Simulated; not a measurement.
# ScCuSO (built on the sites of a database entry of ScCuS2): following an unstable mode, part 2 of 2

Which phase does ScCuSO (built on the sites of a database entry of ScCuS2) fall into along its unstable mode, and how much energy does it gain?

DFT LDA, scalar-relativistic, plane waves, norm-conserving pseudopotentials.

So far. Step 4 (The mode frozen in, largest atomic shift 0.22 Å): The run ends at a pressure of 1.43 GPa, with forces up to 0.44 eV/Å. Step 5 (Energy along the mode, all amplitudes (two of the runs …): The lowest of the steps tried is at 0.22 Å, 7.69 meV/atom below the parent; the bottom of the well need not coincide with a step.

The structure was built from a prototype and need not be the compound's stable phase.

### Step 6. Relaxation from the frozen mode

Starting from the lowest point found, all atoms and the cell are let go, so that strain and other modes of the same symmetry can join in.

File input.yaml:

```yaml
crystal:
  lattice:
    - [3.3269663896, -2.639e-06, 0.0]
    - [-1.6634809093, 2.8812387304, 0.0]
    - [0.0, 0.0, 5.7315639064]
  atoms:
    - { symbol: Sc, position: [1.0205799951, -0.0205799951, 0.043609255] }
    - { symbol: Cu, position: [0.2966609195, 0.7033390805, 0.4027407295] }
    - { symbol: S, position: [0.3581113242, 0.6418886758, 0.774721594] }
    - { symbol: O, position: [0.7048447077, 0.2951552923, 0.2217284215] }
kpoints:
  mp_grid: { grid: [15, 15, 8] }
hamiltonian:
  xc: lda
  pseudopotentials: { kind: nc }
scf:
  occupations: { method: fixed }
output:
  forces: true
  stress: true
  eigenvalues: true
relax:
  adjacent_minimum: "off"
  f_tol: 0.002
  max_steps: 120
  cell: { stress_tol: 0.03 }
```

Launch:

```console
$ dft run input.yaml --threads 4 --pin off --max-ram 14336MiB --backend cpu --events-out ev --progress --plain --runs-dir out
```

Numbers of over 12 decimals in the logs are rounded to 6 here.

Log:

```text
[...]
Crystal: 4 atoms, lattice volume = 54.942 Å³
Basis set: ecut = 1251.723767 eV, 5529 PW (Γ)
Bands: 26, of which v1, the nominal top of the filled ones, is band 21 counted from 1 (20 counted from 0)
Symmetry: 2 space group operations
[...]
k-points: 488 of 1800 (time reversal used)
[...]
SCF iter   1: F=—  HF=-7228.099660 eV  |F-HF|=—  |Δ(HF+E_count)|=         —  Δρ=1.25e-1  dr2=1.64e1  ethr=3.10e-3  ⟨swp⟩=4.8  Hψ=48379  notcnv=0  defer=1195
[...]
SCF iter  10: F=-7225.968837 eV  HF=-7225.968837 eV  |F-HF|=3.53e-9  |Δ(HF+E_count)|=   1.11e-8  Δρ=9.40e-6  dr2=4.31e-8  ethr=2.38e-10  ⟨swp⟩=13.4  Hψ=76192  notcnv=0
SCF 1 converged in 10 iterations: F = -7225.968837 eV  dr2 = 4.31e-8
relax step   1: F+E_penalty+E_count = -7225.96883714 eV  Δ(F+E_penalty+E_count) = +0.000e0 eV  max|allowed force component| = 4.444e-1 eV/Å  Δτ_max = 0.0000 Å  P = +1.434 GPa  Ω = 54.942 Å³  (10 SCF iters, dr2 threshold 1.00e-7 eV, accepted)
Crystal: 4 atoms, lattice volume = 55.694 Å³
Basis set: ecut = 1251.723767 eV, 5607 PW (Γ)
[...]
iter 1 solved again at ethr=3.89e-5 eV; its pass at ethr=3.10e-3 eV (dr2=1.64e-2 eV) is discarded
[...]
SCF iter   7: F=-7226.001957 eV  HF=-7226.001957 eV  |F-HF|=2.38e-8  |Δ(HF+E_count)|=   2.68e-7  Δρ=1.55e-5  dr2=1.02e-7  ethr=9.52e-10  ⟨swp⟩=10.4  Hψ=75683  notcnv=0
SCF 2 converged in 7 iterations: F = -7226.001957 eV  dr2 = 1.02e-7
relax step   2: F+E_penalty+E_count = -7226.00195660 eV  Δ(F+E_penalty+E_count) = -3.312e-2 eV  max|allowed force component| = 3.047e-1 eV/Å  Δτ_max = 0.0139 Å  P = +0.092 GPa  Ω = 55.694 Å³  energy of the carried Pulay correction = -6.050e-5 eV  (7 SCF iters, dr2 threshold 4.00e-7 eV, accepted)
Crystal: 4 atoms, lattice volume = 55.797 Å³
Basis set: ecut = 1251.723767 eV, 5625 PW (Γ)
[...]
SCF iter   7: F=-7226.016843 eV  HF=-7226.016843 eV  |F-HF|=4.90e-8  |Δ(HF+E_count)|=   1.97e-7  Δρ=1.31e-5  dr2=1.15e-7  ethr=9.52e-10  ⟨swp⟩=12.0  Hψ=70565  notcnv=0
SCF 3 converged in 7 iterations: F = -7226.016843 eV  dr2 = 1.15e-7
relax step   3: F+E_penalty+E_count = -7226.01684336 eV  Δ(F+E_penalty+E_count) = -1.489e-2 eV  max|allowed force component| = 1.252e-1 eV/Å  Δτ_max = 0.0368 Å  P = -0.269 GPa  Ω = 55.797 Å³  energy of the carried Pulay correction = -6.876e-5 eV  (7 SCF iters, dr2 threshold 4.00e-7 eV, accepted)
[... from here on, the SCF cycles and remarks between the steps are left out ...]
relax step   4: F+E_penalty+E_count = -7226.03103911 eV  Δ(F+E_penalty+E_count) = -1.420e-2 eV  max|allowed force component| = 8.590e-2 eV/Å  Δτ_max = 0.0856 Å  P = -0.091 GPa  Ω = 55.608 Å³  energy of the carried Pulay correction = -5.361e-5 eV  (7 SCF iters, dr2 threshold 4.00e-7 eV, accepted)
relax step   5: F+E_penalty+E_count = -7226.04069660 eV  Δ(F+E_penalty+E_count) = -9.657e-3 eV  max|allowed force component| = 6.584e-2 eV/Å  Δτ_max = 0.0642 Å  P = -0.048 GPa  Ω = 55.049 Å³  energy of the carried Pulay correction = -8.655e-6 eV  (7 SCF iters, dr2 threshold 4.00e-7 eV, accepted)
relax step   6: F+E_penalty+E_count = -7226.06969513 eV  Δ(F+E_penalty+E_count) = -2.900e-2 eV  max|allowed force component| = 4.940e-1 eV/Å  Δτ_max = 0.1630 Å  P = -0.585 GPa  Ω = 53.680 Å³  energy of the carried Pulay correction = +1.034e-4 eV  (7 SCF iters, dr2 threshold 4.00e-7 eV, accepted)
relax step   7: F+E_penalty+E_count = -7226.11243882 eV  Δ(F+E_penalty+E_count) = -4.274e-2 eV  max|allowed force component| = 7.771e-1 eV/Å  Δτ_max = 0.1427 Å  P = +1.411 GPa  Ω = 51.591 Å³  energy of the carried Pulay correction = +2.798e-4 eV  (7 SCF iters, dr2 threshold 4.00e-7 eV, accepted)
relax step   8: F+E_penalty+E_count = -7225.85604044 eV  Δ(F+E_penalty+E_count) = +2.564e-1 eV  max|allowed force component| = 1.931e0 eV/Å  Δτ_max = 0.1439 Å  P = +13.678 GPa  Ω = 48.325 Å³  energy of the carried Pulay correction = +5.701e-4 eV  (7 SCF iters, dr2 threshold 4.00e-7 eV, rejected (line search))
relax step   9: F+E_penalty+E_count = -7226.17758098 eV  Δ(F+E_penalty+E_count) = -6.514e-2 eV  max|allowed force component| = 6.537e-1 eV/Å  Δτ_max = 0.0960 Å  P = +2.528 GPa  Ω = 50.988 Å³  energy of the carried Pulay correction = +3.321e-4 eV  (12 SCF iters, accepted)
relax step  10: F+E_penalty+E_count = -7226.25086022 eV  Δ(F+E_penalty+E_count) = -7.328e-2 eV  max|allowed force component| = 4.834e-1 eV/Å  Δτ_max = 0.0991 Å  P = +2.528 GPa  Ω = 50.928 Å³  energy of the carried Pulay correction = +3.374e-4 eV  (7 SCF iters, dr2 threshold 4.00e-7 eV, accepted)
relax step  11: F+E_penalty+E_count = -7226.33990309 eV  Δ(F+E_penalty+E_count) = -8.904e-2 eV  max|allowed force component| = 4.264e-1 eV/Å  Δτ_max = 0.1461 Å  P = +2.577 GPa  Ω = 50.953 Å³  energy of the carried Pulay correction = +3.351e-4 eV  (8 SCF iters, dr2 threshold 4.00e-7 eV, accepted)
relax step  12: F+E_penalty+E_count = -7226.40581656 eV  Δ(F+E_penalty+E_count) = -6.591e-2 eV  max|allowed force component| = 2.811e-1 eV/Å  Δτ_max = 0.1241 Å  P = -0.126 GPa  Ω = 52.879 Å³  energy of the carried Pulay correction = +1.702e-4 eV  (8 SCF iters, dr2 threshold 4.00e-7 eV, accepted)
relax step  13: F+E_penalty+E_count = -7226.40862751 eV  Δ(F+E_penalty+E_count) = -2.811e-3 eV  max|allowed force component| = 3.369e-1 eV/Å  Δτ_max = 0.1245 Å  P = +1.665 GPa  Ω = 53.003 Å³  energy of the carried Pulay correction = +1.598e-4 eV  (8 SCF iters, dr2 threshold 4.00e-7 eV, accepted)
relax step  14: F+E_penalty+E_count = -7226.42423660 eV  Δ(F+E_penalty+E_count) = -1.561e-2 eV  max|allowed force component| = 1.979e-2 eV/Å  Δτ_max = 0.0315 Å  P = -0.110 GPa  Ω = 53.621 Å³  energy of the carried Pulay correction = +1.082e-4 eV  (7 SCF iters, dr2 threshold 4.00e-7 eV, accepted)
relax step  15: F+E_penalty+E_count = -7226.42440116 eV  Δ(F+E_penalty+E_count) = -1.646e-4 eV  max|allowed force component| = 9.031e-3 eV/Å  Δτ_max = 0.0074 Å  P = +0.075 GPa  Ω = 53.615 Å³  energy of the carried Pulay correction = +1.087e-4 eV  (5 SCF iters, dr2 threshold 4.00e-7 eV, accepted)
relax step  16: F+E_penalty+E_count = -7226.42450128 eV  Δ(F+E_penalty+E_count) = -1.001e-4 eV  max|allowed force component| = 9.776e-3 eV/Å  Δτ_max = 0.0042 Å  P = +0.045 GPa  Ω = 53.651 Å³  energy of the carried Pulay correction = +1.058e-4 eV  (6 SCF iters, dr2 threshold 1.34e-7 eV, accepted)
relax step  17: F+E_penalty+E_count = -7226.42451899 eV  Δ(F+E_penalty+E_count) = -1.771e-5 eV  max|allowed force component| = 1.634e-3 eV/Å  Δτ_max = 0.0031 Å  P = -0.020 GPa  Ω = 53.711 Å³  energy of the carried Pulay correction = +1.008e-4 eV  (6 SCF iters, dr2 threshold 1.90e-8 eV, accepted)
relax step  18: F+E_penalty+E_count = -7226.42452037 eV  Δ(F+E_penalty+E_count) = -1.374e-6 eV  max|allowed force component| = 2.494e-4 eV/Å  Δτ_max = 0.0002 Å  P = -0.001 GPa  Ω = 53.706 Å³  energy of the carried Pulay correction = +1.012e-4 eV  (5 SCF iters, dr2 threshold 2.34e-9 eV, accepted)
relax step  19: F+E_penalty+E_count = -7226.43105543 eV  Δ(F+E_penalty+E_count) = -6.535e-3 eV  max|allowed force component| = 2.378e-4 eV/Å  Δτ_max = 0.0000 Å  P = +0.335 GPa  Ω = 53.706 Å³  stress off target by 8.69e-1 GPa  SCF on the basis re-selected at this cell (its energy is not comparable with the rows above)  (8 SCF iters)
relax step  20: F+E_penalty+E_count = -7226.43170954 eV  Δ(F+E_penalty+E_count) = -6.541e-4 eV  max|allowed force component| = 4.951e-3 eV/Å  Δτ_max = 0.0063 Å  P = +0.072 GPa  Ω = 53.840 Å³  energy of the carried Pulay correction = -9.993e-6 eV  (6 SCF iters, dr2 threshold 4.00e-7 eV, accepted)
relax step  21: F+E_penalty+E_count = -7226.43174055 eV  Δ(F+E_penalty+E_count) = -3.101e-5 eV  max|allowed force component| = 4.861e-3 eV/Å  Δτ_max = 0.0024 Å  P = -0.010 GPa  Ω = 53.890 Å³  energy of the carried Pulay correction = -1.401e-5 eV  (5 SCF iters, dr2 threshold 6.13e-8 eV, accepted)
relax step  22: F+E_penalty+E_count = -7226.43174467 eV  Δ(F+E_penalty+E_count) = -4.121e-6 eV  max|allowed force component| = 2.289e-3 eV/Å  Δτ_max = 0.0016 Å  P = +0.008 GPa  Ω = 53.901 Å³  energy of the carried Pulay correction = -1.498e-5 eV  (7 SCF iters, dr2 threshold 1.48e-9 eV, accepted)
relax step  23: F+E_penalty+E_count = -7226.43174514 eV  Δ(F+E_penalty+E_count) = -4.660e-7 eV  max|allowed force component| = 2.560e-4 eV/Å  Δτ_max = 0.0002 Å  P = +0.001 GPa  Ω = 53.901 Å³  energy of the carried Pulay correction = -1.497e-5 eV  (6 SCF iters, dr2 threshold 3.27e-10 eV, accepted)
[...]
SCF iter   1: F=—  HF=-7226.431549 eV  |F-HF|=—  |Δ(HF+E_count)|=         —  Δρ=1.07e-5  dr2=6.16e-9  ethr=3.10e-7  ⟨swp⟩=4.1  Hψ=86287  notcnv=0  defer=1460
eigensolver tolerance schedule: the retry pair's looser diagonalisation over-reported the residual by 21153.73 of it (diagonalisation noise at an unbounded share of the residual, at the tolerance the schedule requests for it); recorded, not acted on — ethr = c·dr2/N_el stays at c = 1.0e-1
[...]
SCF iter   2: F=—  HF=-7226.431763 eV  |F-HF|=—  |Δ(HF+E_count)|=   2.14e-4  Δρ=5.54e-6  dr2=4.76e-9  ethr=1.47e-11  ⟨swp⟩=4.4  Hψ=35019  notcnv=0  defer=1426
[...]
SCF iter   6: F=-7226.431763 eV  HF=-7226.431763 eV  |F-HF|=5.46e-12  |Δ(HF+E_count)|=  6.37e-12  Δρ=7.14e-8  dr2=1.99e-12  ethr=1.00e-12  ⟨swp⟩=13.5  Hψ=81686  notcnv=0
SCF 24 converged in 6 iterations: F = -7226.431763 eV  dr2 = 1.99e-12
relax step  24: F+E_penalty+E_count = -7226.43176329 eV  Δ(F+E_penalty+E_count) = -1.815e-5 eV  max|allowed force component| = 2.597e-4 eV/Å  Δτ_max = 0.0000 Å  P = +0.003 GPa  Ω = 53.901 Å³  stress off target by 5.83e-3 GPa  SCF on the basis re-selected at this cell (its energy is not comparable with the rows above)  (6 SCF iters)
[...]
SCF converged after 6 iterations
Free energy (F): -7226.431763 eV
[...]
Internal energy: -7226.431763 eV  (E = F + TS)
E sigma→0 (E₀):  -7226.431763 eV
Fermi energy:    12.183509 eV
[...]
--- Forces (eV/Å), atoms counted from 1 ---
  atom   1  Sc     0.00002009    -0.00001160    -0.00025617
  atom   2  Cu    -0.00002660     0.00001536     0.00007410
  atom   3  S      0.00009500    -0.00005485     0.00010831
  atom   4  O     -0.00009075     0.00005240     0.00008806
  max |Σ_I F_I| component: 1.43e-5 eV/Å
--- Stress (GPa, compression-positive) ---
        0.003753      -0.002085       0.001112
       -0.002085       0.001345      -0.000642
        0.001112      -0.000642       0.003958
  P = ⅓ Tr σ = 0.0030 GPa (0.030 kbar)
--- Band table (eV; the first three rows and the last of 488) ---
  k-point 0: bands = [... 17 lower, 9.3340, 10.4819, 11.9284, 11.9285, 12.9837, 13.5412, 14.1050, 14.1494, ... 1 higher]
  k-point 1: bands = [... 17 lower, 9.3310, 10.2306, 11.9097, 11.9657, 13.2669, 13.5687, 14.0959, 14.2261, ... 1 higher]
  k-point 2: bands = [... 17 lower, 9.3257, 9.7965, 11.8651, 12.0558, 13.5475, 13.7925, 14.0723, 14.5539, ... 1 higher]
  k-point 487: bands = [... 17 lower, 9.4731, 9.4950, 9.6109, 11.0593, 13.4829, 13.9697, 14.7075, 15.1850, ... 1 higher]
--- Relaxed structure (22 steps of the walk, 21 accepted, 2 SCFs on fresh bases) ---
  F+E_penalty+E_count = -7226.43176329 eV   max|allowed force component| = 2.597e-4 eV/Å   (the final SCF, on the basis selected at the relaxed cell)
  cell:  # Å, volume = 53.9012 Å³
    - [3.430939, -0.066601, 0.273583]
    - [-1.773143, 2.937983, -0.273583]
    - [0.471318, -0.272116, 5.460260]
  atoms:
    - { symbol: Sc, position: [1.054374, -0.054374, 0.038100] }
    - { symbol: Cu, position: [0.165228, 0.834772, 0.520503] }
    - { symbol: S, position: [0.450618, 0.549382, 0.715952] }
    - { symbol: O, position: [0.709977, 0.290023, 0.168245] }
```

The job ended after 14 min (4 threads of Intel Xeon 6975P-C (Granite Rapids), shared host; peak memory 2.3 GiB; 56 min of CPU time).

Relaxation path (22 of 24):

| step | energy less that of the first step (eV) | largest force component (eV/Å) | pressure (GPa) | volume (Å³) |
| --- | --- | --- | --- | --- |
| 1 | 0.0000 | 0.4444 | 1.43 | 54.94 |
| 2 | -0.0331 | 0.3047 | 0.09 | 55.69 |
| 3 | -0.0480 | 0.1252 | -0.27 | 55.80 |
| 4 | -0.0622 | 0.0859 | -0.09 | 55.61 |
| 5 | -0.0719 | 0.0658 | -0.05 | 55.05 |
| 6 | -0.1009 | 0.4940 | -0.59 | 53.68 |
| 8 | 0.1128 | 1.9306 | 13.68 | 48.33 |
| 9 | -0.2087 | 0.6537 | 2.53 | 50.99 |
| 10 | -0.2820 | 0.4834 | 2.53 | 50.93 |
| 11 | -0.3711 | 0.4264 | 2.58 | 50.95 |
| 12 | -0.4370 | 0.2811 | -0.13 | 52.88 |
| 13 | -0.4398 | 0.3369 | 1.67 | 53.00 |
| 14 | -0.4554 | 0.0198 | -0.11 | 53.62 |
| 15 | -0.4556 | 0.0090 | 0.08 | 53.62 |
| 16 | -0.4557 | 0.0098 | 0.04 | 53.65 |
| 17 | -0.4557 | 0.0016 | -0.02 | 53.71 |
| 19* | -0.4622 | 0.0002 | 0.34 | 53.71 |
| 20 | -0.4629 | 0.0050 | 0.07 | 53.84 |
| 21 | -0.4629 | 0.0049 | -0.01 | 53.89 |
| 22 | -0.4629 | 0.0023 | 0.01 | 53.90 |
| 23 | -0.4629 | 0.0003 | 0.00 | 53.90 |
| 24* | -0.4629 | 0.0003 | 0.00 | 53.90 |

Relaxation steps marked * repeat the geometry before them on a plane-wave basis chosen anew for their cell, so energy and pressure can jump there. Other such steps can lie between the rows shown. Relaxation step 8 was tried and not accepted.

Forces are held to the 2 operations that the run works with; a distortion that breaks them can't arise in this run.

| cell as run | before | after | change |
| --- | --- | --- | --- |
| a (Å) | 3.327 | 3.442 | +3.5 % |
| b (Å) | 3.327 | 3.442 | +3.5 % |
| c (Å) | 5.732 | 5.487 | -4.3 % |
| α (°) | 90.00 | 99.53 | +10.6 % |
| β (°) | 90.00 | 80.47 | -10.6 % |
| γ (°) | 120.00 | 122.42 | +2.0 % |
| volume (Å³/atom) | 13.74 | 13.48 | -1.9 % |

The atoms that moved most (Å, as changes of fractional coordinates times the final cell):

| atom | dx | dy | dz | length |
| --- | --- | --- | --- | --- |
| Cu2 | -0.628 | 0.363 | 0.571 | 0.923 |
| S3 | 0.454 | -0.262 | -0.270 | 0.590 |
| O4 | 0.001 | -0.001 | -0.289 | 0.289 |
| Sc1 | 0.173 | -0.100 | -0.012 | 0.200 |

Final coordinates:

```cif
data_structure
_symmetry_space_group_name_H-M 'P 1'
_symmetry_Int_Tables_number 1
_cell_length_a 3.4425
_cell_length_b 3.4425
_cell_length_c 5.4873
_cell_angle_alpha 99.535
_cell_angle_beta 80.465
_cell_angle_gamma 122.424
_cell_volume 53.90
loop_
_atom_site_label
_atom_site_type_symbol
_atom_site_fract_x
_atom_site_fract_y
_atom_site_fract_z
_atom_site_occupancy
Sc1 Sc 0.05437 0.94563 0.03810 1
Cu2 Cu 0.16523 0.83477 0.52050 1
S3 S 0.45062 0.54938 0.71595 1
O4 O 0.70998 0.29002 0.16824 1
```

This step gave:

```yaml
pressure: 0.003019 GPa
gap_on_the_k_mesh: 0.4094 eV
volume_per_atom: 13.48 Å³
```

The distorted start has space group Cm; the relaxation ends in Cm.

### Step 7. The new phase in its own primitive cell

The relaxed structure is symmetrised, reduced to its primitive cell and relaxed tightly, as its phonons need.

input.yaml, the sections that differ from step 6:

```yaml
crystal:
  lattice:
    - [3.0170092666, -1.6577939037, 0.0]
    - [3.0170092666, 1.6577939037, 0.0]
    - [-1.0371262036, 0.0, 5.3884131022]
  atoms:
    - { symbol: Sc, position: [0.945626339, 0.945626339, 0.0381001399] }
    - { symbol: Cu, position: [0.8347717644, 0.8347717644, 0.5205032086] }
    - { symbol: S, position: [0.5493815556, 0.5493815556, 0.715951779] }
    - { symbol: O, position: [0.2900233945, 0.2900233945, 0.1682448724] }
kpoints:
  mp_grid: { grid: [12, 12, 6] }
relax:
  adjacent_minimum: "off"
  f_tol: 0.001
  max_steps: 60
  cell: { stress_tol: 0.01 }
# hamiltonian, scf, output: as in step 6
```

Log:

```text
[...]
Crystal: 4 atoms, lattice volume = 53.901 Å³
Basis set: ecut = 1251.723767 eV, 5413 PW (Γ)
Bands: 26, of which v1, the nominal top of the filled ones, is band 21 counted from 1 (20 counted from 0)
Symmetry: 2 space group operations
[...]
k-points: 242 of 864 (time reversal used)
[...]
cell:  # Å, volume = 53.9012 Å³
    - [3.0170092666, -1.6577939037, 0.0]
    - [3.0170092666, 1.6577939037, 0.0]
    - [-1.0371262036, 0.0, 5.3884131022]
  atoms:
    - { symbol: Sc, position: [0.945626, 0.945626, 0.0381001399] }
    - { symbol: Cu, position: [0.834772, 0.834772, 0.5205032086] }
    - { symbol: S, position: [0.5493815556, 0.5493815556, 0.715951779] }
    - { symbol: O, position: [0.2900233945, 0.2900233945, 0.1682448724] }
[key lines of the parts left out:]
SCF converged after 7 iterations
Free energy (F): -7226.431734 eV
Fermi energy:    12.183563 eV
P = ⅓ Tr σ = 0.0032 GPa (0.032 kbar)
```

It took 39 s on 4 threads; peak memory 1.3 GiB; 2.6 min of CPU time.

Little changed from the start: no atom moved by 0.005 Å and no cell edge by 0.1 %.

Numbers from this step:

```yaml
pressure: 0.003166 GPa
gap_on_the_k_mesh: 0.4053 eV
direct_gap_on_mesh: 1.055 eV
```

The largest force component left is 0.30 meV/Å and the pressure is 0.003 GPa, within the tolerances set. The cell now holds 13.48 Å³/atom.

### Step 8. What came out

- unstable mode of the parent: q = (0, 0, 0), 102i cm⁻¹
- depth at the lowest point sampled: 7.69 meV/atom
- largest atomic shift at that point: 0.22 Å
- space group reached (within 0.01 Å): Cm
- energy gained over the parent (first relaxation, on the mesh of the frozen mode): 123 meV/atom
- volume per atom, phase reached: 13.5 Å³
- gap on the k-mesh, phase reached: 0.405 eV

In words: Along this mode the structure falls into Cm, 123 meV/atom below the parent. At the parent's cell the well is 7.689 meV/atom deep on the steps tried, with its lowest point at a shift of 0.22 Å. Relaxing atoms and cell changes the gain by +115.73 meV/atom against the lowest step (energies at zero smearing). Most of the total comes from this relaxation. The modes of the phase reached were not computed on this path. Of the 2 patterns followed to their end from this parent, this one ends 149 meV/atom above the lowest, P3m1. Each path keeps the symmetry of its pattern, so a lower phase may lie along a pattern not tried. With the field response the log warns that the k mesh is coarse for the force constants too, so the frequencies may not be converged. In this run the field response is not settled by the k meshes in reach, so its dielectric tensor, Born charges and longitudinal modes are rough. The starting cell was built on a prototype and not taken from a measurement, so the phase need not exist.

[Logs are printed without paths, hosts, clocks, repeated set-up lines and the standing remarks that a program may print on its own settings, such as how far it seeks lower states.]

[Hosts, paths, dates, database ids (printed as entryN), source tags and the programs' standing remarks are cut or masked in the printed files.]
